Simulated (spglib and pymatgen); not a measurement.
TlCu4S3: one structure

A powder of TlCu4S3 is tetragonal.

Simulated powder pattern, Co Kα, λ = 1.79026 Å (kinematic, ideal powder, no thermal factors, no anomalous dispersion; the 18 strongest lines at most, above 1 %, up to 2θ = 90°):

| 2θ (°) | I/Imax (%) |
|---|---|
| 26.87 | 30 |
| 29.09 | 40 |
| 33.20 | 52 |
| 34.97 | 100 |
| 40.01 | 91 |
| 43.22 | 30 |
| 44.64 | 51 |
| 53.00 | 15 |
| 55.38 | 52 |
| 60.41 | 49 |
| 63.77 | 11 |
| 66.12 | 30 |
| 67.20 | 31 |
| 69.70 | 9.9 |
| 70.70 | 15 |
| 72.73 | 14 |
| 80.22 | 9.7 |
| 82.18 | 17 |

Q: Assign Miller indices and find the cell.

A: Centring P, a = b = 3.8523 Å, c = 9.3993 Å, α = β = γ = 90.00°. Lines: 26.87° (100), 29.09° (101), 33.20° (003), 34.97° (102), 40.01° (111), 43.22° (103), 44.64° (112), 53.00° (104), 55.38° (200), 60.41° (114), 63.77° (211), 66.12° (203), 67.20° (212), 69.70° (006), 70.70° (115), 72.73° (213), 80.22° (214), 82.18° (220). The structure behind the pattern has space group P4/mmm (No. 123); the lines alone need not fix it.

Coordinates from mp-8159 of the Materials Project (computed, not measured). (spglib and pymatgen; tolerance 0.01 Å.)
